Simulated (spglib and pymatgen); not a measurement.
**Zn2Pd: one structure**

Space group Cmm2 (No. 35); a = 7.345 Å, b = 7.492 Å, c = 12.247 Å, α = 90.00°, β = 90.00°, γ = 90.00°

```
atom  site  symmetry       x       y       z
----  ----  --------  ------  ------  ------
Zn      4e       m..  0.0000  0.2769  0.9945
Zn      4c       ..2  0.2500  0.2500  0.8330
Zn      4c       ..2  0.2500  0.2500  0.1669
Zn      2a       mm2  0.0000  0.0000  0.8341
Zn      2a       mm2  0.0000  0.0000  0.1706
Zn      4d       .m.  0.2765  0.0000  0.3331
Zn      4d       .m.  0.2820  0.0000  0.6696
Zn      2a       mm2  0.0000  0.0000  0.4976
Zn      4c       ..2  0.2500  0.2500  0.4998
Zn      2b       mm2  0.0000  0.5000  0.1641
Pd      4e       m..  0.0000  0.2133  0.6618
Pd      4e       m..  0.0000  0.2245  0.3341
Pd      2b       mm2  0.0000  0.5000  0.5019
Pd      2b       mm2  0.0000  0.5000  0.8318
Pd      4d       .m.  0.2204  0.0000  0.0071
```

Problem. Which lines does a powder of this crystal give with Fe Kα radiation (λ = 1.93735 Å)?

Solution. Simulated powder pattern, Fe Kα, λ = 1.93735 Å (kinematic, ideal powder, no thermal factors, no anomalous dispersion; the 30 strongest lines at most, above 1 %, up to 2θ = 90°):

```json
[
 {"2θ (°)": "30.59", "d (Å)": "3.672", "I/Imax (%)": "1.0", "hkl": "(200)"},
 {"2θ (°)": "31.38", "d (Å)": "3.582", "I/Imax (%)": "1.0", "hkl": "(021)"},
 {"2θ (°)": "31.97", "d (Å)": "3.518", "I/Imax (%)": "1.8", "hkl": "(201)"},
 {"2θ (°)": "35.00", "d (Å)": "3.222", "I/Imax (%)": "1.3", "hkl": "(113)"},
 {"2θ (°)": "48.37", "d (Å)": "2.364", "I/Imax (%)": "1.1", "hkl": "(130)"},
 {"2θ (°)": "49.32", "d (Å)": "2.322", "I/Imax (%)": "2.6", "hkl": "(131)"},
 {"2θ (°)": "50.13", "d (Å)": "2.286", "I/Imax (%)": "1.7", "hkl": "(311)"},
 {"2θ (°)": "52.08", "d (Å)": "2.206", "I/Imax (%)": "100", "hkl": "(223)"},
 {"2θ (°)": "52.10", "d (Å)": "2.206", "I/Imax (%)": "1.4", "hkl": "(132)"},
 {"2θ (°)": "52.88", "d (Å)": "2.175", "I/Imax (%)": "2.0", "hkl": "(312)"},
 {"2θ (°)": "56.66", "d (Å)": "2.041", "I/Imax (%)": "21", "hkl": "(006)"},
 {"2θ (°)": "62.28", "d (Å)": "1.873", "I/Imax (%)": "13", "hkl": "(040)"},
 {"2θ (°)": "62.34", "d (Å)": "1.871", "I/Imax (%)": "1.0", "hkl": "(134)"},
 {"2θ (°)": "63.04", "d (Å)": "1.853", "I/Imax (%)": "1.2", "hkl": "(314)"},
 {"2θ (°)": "63.68", "d (Å)": "1.836", "I/Imax (%)": "13", "hkl": "(400)"},
 {"2θ (°)": "89.16", "d (Å)": "1.380", "I/Imax (%)": "10", "hkl": "(046)"}
]
```

Coordinates from mp-1215714 of the Materials Project (computed, not measured). Worked out with spglib and pymatgen to 0.01 Å.
